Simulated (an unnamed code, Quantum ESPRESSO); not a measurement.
MgF2 (P4_2/mnm, 6 atoms in the cell) computed with different codes at matched settings

Zone-centre phonon calculation.

```
CELL_PARAMETERS angstrom
      4.73273     0.00000     0.00000
      0.00000     4.73273     0.00000
      0.00000     0.00000     3.12442
ATOMIC_POSITIONS crystal
  Mg 0.00000 0.00000 0.00000
  Mg 0.50000 0.50000 0.50000
  F  0.30300 0.30300 0.00000
  F  0.80300 0.19700 0.50000
  F  0.19700 0.80300 0.50000
  F  0.69700 0.69700 0.00000
```

Shared settings, as the unnamed code writes them: kpoints.mp_grid.grid = 4 4 6; scf.occupations.method = fermi_dirac; scf.occupations.width = 0.02 eV. Potentials and cutoffs stand in the table.

```tsv
code	model	highest zone-centre frequency, without LO-TO term (cm⁻¹)	cutoff
unnamed code	PBE, default PAW files	471	default
Quantum ESPRESSO	PBE, SSSP 1.1.2 efficiency (PBE) pseudopotentials	474	40 Ry
```

The spread over the programs that give each value: highest zone-centre frequency, without LO-TO term within 3.0 cm⁻¹.

The starting cell has typed, rounded lattice constants, without a prior relaxation at this level. Its lattice was rescaled by a random factor within 2.5 % of one.

Keys are those of the unnamed code.
